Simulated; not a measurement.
# LiSnBr3 in Imma, a phase reached by a soft mode: a soft mode frozen in, part 3 of 3

Aim: this structure of LiSnBr3 in Imma, a phase reached by a soft mode is to be tested for unstable modes, and one is followed downhill.

DFT PBEsol, scalar-relativistic, plane waves, PAW; PAW set soft_1.

So far. Step 5 (Energy along the mode, all amplitudes (two of the runs …): The lowest of the steps tried is at 0.08 Å, 0.234 meV/atom below the parent; the bottom of the well need not coincide with a step. Step 7 (The new phase in its own primitive cell): The largest force component left is 0.39 meV/Å and the pressure is 0.000 GPa, within the tolerances set. The cell now holds 35.94 Å³/atom.

The structure was built from a prototype and need not be the compound's stable phase.

In doubt: the program warns that the response may not be converged on this k-mesh (step 8), which bears on the force constants and all frequencies.

**8. Modes of the new phase**

A relaxed structure may still be a saddle point, so its zone-centre modes are computed. The response to a homogeneous field gives the Born charges and the dielectric tensor.

Input file input.yaml:

```yaml
crystal:
  lattice:
    - [-3.7657369871, 4.1795316337, 5.7093806523]
    - [3.7657369871, -4.1795316337, 5.7093806523]
    - [3.7657369871, 4.1795316337, -5.7093806523]
  atoms:
    - { symbol: Li, position: [0.5089018142, 0.245785603, 0.7631162112] }
    - { symbol: Li, position: [0.4826693918, 0.745785603, 0.2368837888] }
    - { symbol: Sn, position: [0.9942979038, 0.4972092938, 0.99708861] }
    - { symbol: Sn, position: [0.5001206838, 0.9972092938, 0.00291139] }
    - { symbol: Br, position: [0.3273224714, 0.3273224714, 0.0] }
    - { symbol: Br, position: [0.6637529036, 0.6637529036, 0.0] }
    - { symbol: Br, position: [0.6637529036, 0.1637529036, 0.5] }
    - { symbol: Br, position: [0.3273224714, 0.8273224714, 0.5] }
    - { symbol: Br, position: [0.1840811865, 0.7656585164, 0.91842267] }
    - { symbol: Br, position: [0.8472358464, 0.2656585164, 0.08157733] }
kpoints:
  mp_grid: { grid: [4, 4, 4] }
hamiltonian:
  xc: pbesol
  pseudopotentials: { kind: paw, paw: { folder: soft_1 }, xc_functional: pbe }
scf:
  occupations: { method: fixed }
output:
  eigenvalues: true
phonons:
  method: dfpt
  dielectric: true
  rigid_motions: translations
```

Run with:

```sh
> dft run input.yaml --threads 4 --pin off --max-ram 16384MiB --backend cpu --events-out ev --progress --plain --runs-dir out
```

Numbers of over 12 decimals in the logs are rounded to 6 here.

What it wrote:

```text
[...]
Crystal: 10 atoms, lattice volume = 359.440 Å³
Basis set: ecut = 420 eV, 7027 PW (Γ), exchange–correlation on 108×108×108 points (8 copies of the dense FFT grid, shifted against one another)
Bands: 48, of which v1, the nominal top of the filled ones, is band 38 counted from 1 (37 counted from 0)
Symmetry: 4 space group operations
k-points: 36 of 64 (irreducible under 1 space group operation, time reversal used)
[...]
SCF iter   1: F=—  HF=-28735.903662 eV  |F-HF|=—  |Δ(HF+E_count)|=         —  Δρ=2.42e-2  dr2=3.59e0  ethr=3.10e-3  ⟨swp⟩=5.0  Hψ=6499  notcnv=0  defer=248
[...]
SCF iter  12: F=-28734.597109 eV  HF=-28734.597109 eV  |F-HF|=5.46e-11  |Δ(HF+E_count)|=  2.18e-10  Δρ=6.79e-8  dr2=2.75e-11  ethr=1.00e-12  ⟨swp⟩=20.6  Hψ=12850  notcnv=0
SCF 1 converged in 12 iterations: F = -28734.597109 eV  dr2 = 2.75e-11
[...]
NSCF: frozen V_eff on 4 k-points
[...]
Bands: 39, of which v1, the nominal top of the filled ones, is band 38 counted from 1 (37 counted from 0)
k-points: 45 of 216 (time reversal used)
[...]
Eigensolver: Dense (45 Hₖ)
SCF iter   1: F=—  HF=-28734.470442 eV  |F-HF|=—  |Δ(HF+E_count)|=         —  Δρ=2.05e-4  dr2=7.28e-5  ethr=1.00e-1
[...]
SCF iter   5: F=-28734.470522 eV  HF=-28734.470522 eV  |F-HF|=2.79e-8  |Δ(HF+E_count)|=   2.20e-7  Δρ=1.05e-6  dr2=1.54e-8  ethr=2.24e-10
SCF 1 converged in 5 iterations: F = -28734.470522 eV  dr2 = 1.54e-8
[...]
SCF converged after 12 iterations
Free energy (F): -28734.597109 eV
[...]
Internal energy: -28734.597109 eV  (E = F + TS)
E sigma→0 (E₀):  -28734.597109 eV
Fermi energy:    2.049099 eV
[...]
--- Band table (eV; the first three rows and the last of 36) ---
  k-point 0: bands = [... 34 lower, 0.2433, 0.3869, 0.4956, 2.0491, 3.4917, 3.8132, 3.8861, 5.8743, ... 6 higher]
  k-point 1: bands = [... 34 lower, 0.1721, 0.2642, 0.4578, 1.7863, 3.8486, 3.9048, 4.8775, 5.2566, ... 6 higher]
  k-point 2: bands = [... 34 lower, 0.0154, 0.2724, 0.7319, 1.6552, 3.8324, 4.0521, 4.5091, 6.0039, ... 6 higher]
  k-point 35: bands = [... 34 lower, 0.3587, 0.4181, 1.0673, 1.1606, 3.9274, 4.0790, 4.2601, 5.9205, ... 6 higher]
[...]
ASR residual: 9.253e-5 → 0.000e0 eV/Å²; symmetrization residual: 2.026e-6 eV/Å²
[...]
ε∞ (high-frequency dielectric tensor):
        4.370474    -0.000000     0.000000
       -0.000000     4.552341     0.000000
        0.000000     0.000000     5.368443
  ε⁰ (static dielectric tensor: ions relaxed, cell fixed):
       37.062784    -0.000000    -0.000000
       -0.000000    35.649366    -0.000000
       -0.000000    -0.000000    24.515310
  ε⁰ − ε∞ (ionic part):
       32.692310    -0.000000    -0.000000
       -0.000000    31.097025    -0.000000
       -0.000000    -0.000000    19.146867
[...]
Born effective charges Z* (e; rows j = field, columns β = displacement):
    site 0:
         1.36761   -0.00000   -0.00000
        -0.00000    0.62855   -0.01176
        -0.00000    0.07957    1.45152
    site 1:
         1.36761   -0.00000   -0.00000
        -0.00000    0.62855    0.01176
        -0.00000   -0.07957    1.45152
    site 2:
         3.52907   -0.00000   -0.00000
        -0.00000    4.10672    2.00688
         0.00000    0.19557    4.36610
    site 3:
         3.52907   -0.00000    0.00000
        -0.00000    4.10672   -2.00688
         0.00000   -0.19557    4.36610
    site 4:
        -2.17211    1.62471   -0.00000
         1.54854   -1.94310   -0.00000
        -0.00000    0.00000   -0.90612
    site 5:
        -2.25143    1.63630   -0.00000
         1.69893   -1.99454   -0.00000
        -0.00000    0.00000   -0.79035
    site 6:
        -2.25143   -1.63630   -0.00000
        -1.69893   -1.99454   -0.00000
        -0.00000   -0.00000   -0.79035
    site 7:
        -2.17211   -1.62471   -0.00000
        -1.54854   -1.94310   -0.00000
        -0.00000   -0.00000   -0.90612
    site 8:
        -0.47315    0.00000   -0.00000
         0.00000   -0.79763   -0.06898
         0.00000   -0.30815   -4.12116
    site 9:
        -0.47315    0.00000   -0.00000
         0.00000   -0.79763    0.06898
        -0.00000    0.30815   -4.12116
  Z* charge neutrality: 9.803e-2 e pre-enforcement
  solved inside a basis spanned on kpoints, on 6×6×6 k-points, its susceptibility summed on 8×8×10: ε∞ is read to err by 2.9e-2, Z* by 4.5e-2 e (field_mesh: kpoints solves on kpoints); Z* is corrected for what the basis lacks
  optical modes at Γ without the LO–TO term, one row a degenerate level:
      ω (cm⁻¹)  modes    IR ((D/Å)²/amu)
         11.24      1             0.3094
[...]
optical modes at Γ + LO–TO along q̂ = [1.0000, 0.0000, 0.0000]:
      ω (cm⁻¹)  modes    IR ((D/Å)²/amu)
[...]
optical modes at Γ + LO–TO along q̂ = [0.0000, 1.0000, 0.0000]:
      ω (cm⁻¹)  modes    IR ((D/Å)²/amu)
[...]
optical modes at Γ + LO–TO along q̂ = [0.0000, 0.0000, 1.0000]:
      ω (cm⁻¹)  modes    IR ((D/Å)²/amu)
[...]
101.54      1             0.0120
        104.13      1             3.0924
        119.20      1             0.0665
        133.77      1             0.0009
        162.04      1             0.4169
        170.51      1            12.6088
        179.77      1            14.4158
        205.90      1             0.1096
        219.27      1             2.5717
        237.68      1             0.0492
        244.60      1             0.0000
        310.18      1            19.2277
```

Run time: 7.4 min. Hardware: 4 threads of Arm Neoverse V2, shared host; peak memory 3.4 GiB.

Numbers from this step:

- sum-rule residual before enforcement: 9.25e-5 eV/Å²
- miss of the charge sum rule: 0.09803 e
- estimated error of the dielectric tensor: 0.02901
- estimated error of the Born charges: 0.04467 e
- point group: mm2
- highest optical mode at the zone centre (no LO-TO term): 282.2 cm⁻¹
- lowest optical zone-centre mode: 11.24 cm⁻¹
- mean high-frequency dielectric constant: 4.764
- largest Born charge (third of the trace): 4.001 e
- mean static dielectric constant: 32.41
- top of the zone-centre spectrum with the field: 310.2 cm⁻¹

Without the LO-TO term. Patterns of degenerate modes are one choice out of their space. Modes at Γ, with each element's share of the kinetic energy:

| mode | frequency (cm⁻¹) | symmetry | Li % | Sn % | Br % |
| --- | --- | --- | --- | --- | --- |
| 1 | 0.0 | acoustic | 2 | 32 | 66 |
| 2 | 0.0 | acoustic | 2 | 32 | 66 |
| 3 | 0.0 | acoustic | 2 | 32 | 66 |
| 4 | 11.2 | B1 | 1 | 1 | 98 |
| 5 | 24.0 | B1 | 0 | 1 | 98 |
| 6 | 37.0 | A2 | 0 | 0 | 100 |
| 7 | 41.6 | A1 | 1 | 18 | 81 |
| 8 | 46.8 | B1 | 0 | 45 | 54 |
| 9 | 47.9 | A2 | 0 | 2 | 98 |
| 10 | 50.0 | B2 | 0 | 73 | 27 |
| 11 | 56.4 | A1 | 1 | 24 | 74 |
| 12 | 61.0 | B2 | 1 | 0 | 99 |
| 13 | 69.2 | B2 | 0 | 8 | 92 |
| 14 | 74.3 | B1 | 0 | 19 | 80 |
| 15 | 81.1 | A2 | 1 | 11 | 88 |
| 16 | 81.2 | B2 | 4 | 45 | 51 |
| 17 | 90.1 | A1 | 2 | 26 | 72 |
| 18 | 97.9 | A2 | 0 | 87 | 13 |
| 19 | 100.4 | A1 | 5 | 50 | 45 |
| 20 | 104.1 | B2 | 1 | 8 | 91 |
| 21 | 106.9 | A1 | 2 | 41 | 57 |
| 22 | 119.2 | B1 | 0 | 0 | 100 |
| 23 | 133.8 | B2 | 5 | 11 | 84 |
| 24 | 162.0 | B2 | 10 | 12 | 79 |
| 25 | 179.8 | B1 | 96 | 0 | 4 |
| 26 | 205.7 | A1 | 95 | 0 | 5 |
| 27 | 219.3 | B2 | 80 | 11 | 9 |
| 28 | 237.7 | B2 | 97 | 0 | 2 |
| 29 | 244.6 | A2 | 99 | 0 | 1 |
| 30 | 282.2 | A1 | 91 | 8 | 1 |

Displacements in mode 5 (24.0 cm⁻¹), the largest set to 1:
```
Li1  0.20  0.00  0.00
Li2  0.20  0.00  0.00
Sn3 -0.15  0.00  0.00
Sn4 -0.15  0.00  0.00
Br5  0.87  1.00  0.00
Br6 -0.58 -0.38  0.00
Br7 -0.58  0.38  0.00
Br8  0.87 -1.00  0.00
Br9 -0.09  0.00  0.00
Br10-0.09  0.00  0.00
```

Displacements in mode 30 (282.2 cm⁻¹), the largest set to 1:
```
Li1  0.00  0.03  1.00
Li2  0.00 -0.03  1.00
Sn3  0.00 -0.06 -0.03
Sn4  0.00  0.06 -0.03
Br5  0.00  0.00 -0.02
Br6  0.00  0.00 -0.01
Br7  0.00  0.00 -0.01
Br8  0.00  0.00 -0.02
Br9  0.00  0.00  0.00
Br10 0.00  0.00  0.00
```

Optical modes at the zone centre, without and with the macroscopic field of the longitudinal modes; each column is sorted by frequency, so a row need not hold one and the same mode. Modes with and without the field, by row:

| rank among optical modes | no field (cm⁻¹) | q along (1, 0, 0) (cm⁻¹) | q along (0, 1, 0) (cm⁻¹) | q along (0, 0, 1) (cm⁻¹) |
| --- | --- | --- | --- | --- |
| 1 | 11.2 | 14.3 | 11.2 | 11.2 |
| 2 | 24 | 24.1 | 24 | 24 |
| 3 | 37 | 37 | 37 | 37 |
| 4 | 41.6 | 41.6 | 41.6 | 46.4 |
| 5 | 46.8 | 47.9 | 46.8 | 46.8 |
| 6 | 47.9 | 50 | 47.9 | 47.9 |
| 7 | 50 | 51.4 | 56.4 | 50 |
| 8 | 56.4 | 56.4 | 61 | 60.4 |
| 9 | 61 | 61 | 68.8 | 61 |
| 10 | 69.2 | 69.2 | 74.3 | 69.2 |
| 11 | 74.3 | 81.1 | 80.2 | 74.3 |
| 12 | 81.1 | 81.2 | 81.1 | 81.1 |
| 13 | 81.2 | 90.1 | 90.1 | 81.2 |
| 14 | 90.1 | 97.9 | 92.4 | 90.9 |
| 15 | 97.9 | 100.4 | 97.9 | 97.9 |
| 16 | 100.4 | 104.1 | 100.4 | 101.5 |
| 17 | 104.1 | 106.9 | 106.9 | 104.1 |
| 18 | 106.9 | 112.7 | 119.2 | 119.2 |
| 19 | 119.2 | 120.1 | 133.8 | 133.8 |
| 20 | 133.8 | 133.8 | 146.7 | 162 |
| 21 | 162 | 162 | 167.6 | 170.5 |
| 22 | 179.8 | 205.7 | 179.8 | 179.8 |
| 23 | 205.7 | 219.3 | 205.7 | 205.9 |
| 24 | 219.3 | 237.7 | 231.8 | 219.3 |
| 25 | 237.7 | 244.6 | 238.3 | 237.7 |
| 26 | 244.6 | 244.7 | 244.6 | 244.6 |
| 27 | 282.2 | 282.2 | 282.2 | 310.2 |

Born charge (rows field, columns displacement) (e), principal values of the symmetric part by kind of site:

| atom | atoms with these values | low | middle | high | mean |
| --- | --- | --- | --- | --- | --- |
| Li1 | 2 | 0.63 | 1.37 | 1.45 | 1.15 |
| Sn3 | 2 | 3.13 | 3.53 | 5.35 | 4.00 |
| Br5 | 2 | -3.65 | -0.91 | -0.47 | -1.67 |
| Br6 | 2 | -3.80 | -0.79 | -0.45 | -1.68 |
| Br9 | 2 | -4.13 | -0.79 | -0.47 | -1.80 |

In full for Br5:

```
-2.17  1.62  0.00
 1.55 -1.94  0.00
 0.00  0.00 -0.91
```

High-frequency dielectric tensor:

```
4.37 0.00 0.00
0.00 4.55 0.00
0.00 0.00 5.37
```

Static dielectric tensor (ions relaxed, fixed cell):

```
37.06  0.00  0.00
 0.00 35.65  0.00
 0.00  0.00 24.52
```

Transverse modes. Infrared lines, with heights relative to the strongest:

| position (cm⁻¹) | lines merged | relative intensity |
| --- | --- | --- |
| 11 | 1 | 2.1 |
| 24 | 1 | 0.1 |
| 37 | 1 | 0.0 |
| 42 | 1 | 13 |
| 47 | 1 | 14 |
| 48 | 1 | 0.0 |
| 50 | 1 | 83 |
| 56 | 1 | 8.5 |
| 61 | 1 | 0.6 |
| 69 | 1 | 1.4 |
| 74 | 1 | 65 |
| 81 | 2 | 1.8 |
| 90 | 1 | 6.9 |
| 98 | 1 | 0.0 |
| 100 | 1 | 21 |
| 104 | 1 | 21 |
| 107 | 1 | 99 |
| 119 | 1 | 0.5 |
| 134 | 1 | 0.0 |
| 162 | 1 | 2.9 |
| 180 | 1 | 100 |
| 206 | 1 | 0.3 |
| 219 | 1 | 18 |
| 238 | 1 | 0.3 |
| 245 | 1 | 0.0 |
| 282 | 1 | 76 |

Before it was imposed, the acoustic sum rule was missed by 9.3e-5 eV/Å² and the charge sum rule by 0.098 e. The charge miss is large and points to the mesh or the basis. The lowest optical mode is real, 11.2 cm⁻¹.

The log warns of the k mesh: “the force constants stand on the 4×4×4 k-mesh, whose period is 11.77 times the interband length at k = (0.0000, 0.0000, 0.0000), direct gap 1.443 eV, under 14: take them and everything formed from them as unconverged”.

**9. The phases reached**

The phases reached along the modes that were followed are set side by side.

Energies are those of the first relaxation, on the mesh of the frozen mode; space group, volume and gap are those of the last relaxation. Phases, by row:

| mode frozen in | space group | energy from parent (meV/atom) | volume (Å³/atom) | gap on mesh (eV) | lowest zone-centre optical mode (cm⁻¹) | largest shift (Å) |
| --- | --- | --- | --- | --- | --- | --- |
| parent | Imma | 0 | 35.79 | 1.224 | – | – |
| q = (0, 0, 0), 39i cm⁻¹ | Ima2 | -0.69 | 35.94 | 1.443 | 11.2 | 0.184 |

**10. What came out**

```json
{"unstable mode of the parent": "q = (0, 0, 0), 39i cm⁻¹", "depth at the lowest point sampled": "0.234 meV/atom", "largest atomic shift at that point": "0.08 Å", "space group reached (within 0.01 Å)": "Ima2", "energy gained over the parent (first relaxation, on the mesh of the frozen mode)": "0.692 meV/atom", "volume per atom, phase reached": "35.9 Å³", "gap on the k-mesh, phase reached": "1.44 eV", "lowest optical zone-centre mode, phase reached": "11.2 cm⁻¹", "highest optical mode at the zone centre (no LO-TO term), phase reached": "282 cm⁻¹"}
```

In words: Along this mode the structure falls into Ima2, 0.692 meV/atom below the parent. At the parent's cell the well is 0.234 meV/atom deep on the steps tried, with its lowest point at a shift of 0.08 Å. Relaxing atoms and cell changes the gain by +0.46 meV/atom against the lowest step (energies at zero smearing). Most of the total comes from this relaxation. The new phase has no imaginary mode at the zone centre of its cell; other wavevectors were not checked. How so shallow a well moves with the k mesh was not tested. Each path keeps the symmetry of its pattern, so a lower phase may lie along a pattern not tried. With the field response the log warns that the k mesh is coarse for the force constants too, so the frequencies may not be converged. An optical mode within 15 cm⁻¹ of zero is at the mercy of small errors in the force constants, and even its sign is uncertain. Spin-orbit coupling is left out, which can matter for the heavy elements here. The PAW files were made for PBE and serve the other functionals too. The starting cell was built on a prototype and not taken from a measurement, so the phase need not exist.

[Logs are printed without paths, hosts, clocks, repeated set-up lines and the standing remarks that a program may print on its own settings, such as how far it seeks lower states.]

[Hosts, paths, dates, database ids (printed as entryN), source tags and the programs' standing remarks are cut or masked in the printed files.]
